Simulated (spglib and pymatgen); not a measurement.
Na3FeO3: monoclinic, a = 5.7227 Å, b = 12.5272 Å, c = 6.1931 Å, α = 90.00°, β = 122.15°, γ = 90.00°.

Give the spacings of the planes (1 3 -1) and (2 -1 1) and the angle between them.

d(1 3 -1) = 3.254 Å, d(2 -1 1) = 1.835 Å, angle between normals 87.0°; both lie in the zone [2 -3 -7].

Give the spacings of the planes (-2 0 3) and (-2 1 1) and the angle between them.

d(-2 0 3) = 2.015 Å, d(-2 1 1) = 2.780 Å, angle between normals 51.2°; both lie in the zone [-3 -4 -2].

Give the spacings of the planes (3 -1 2) and (021) and the angle between them.

d(3 -1 2) = 1.128 Å, d(021) = 4.021 Å, angle between normals 56.2°; both lie in the zone [-5 -3 6].

Structure: Materials Project mp-30947, relaxed with DFT. Analysis: spglib and pymatgen, 0.01 Å.
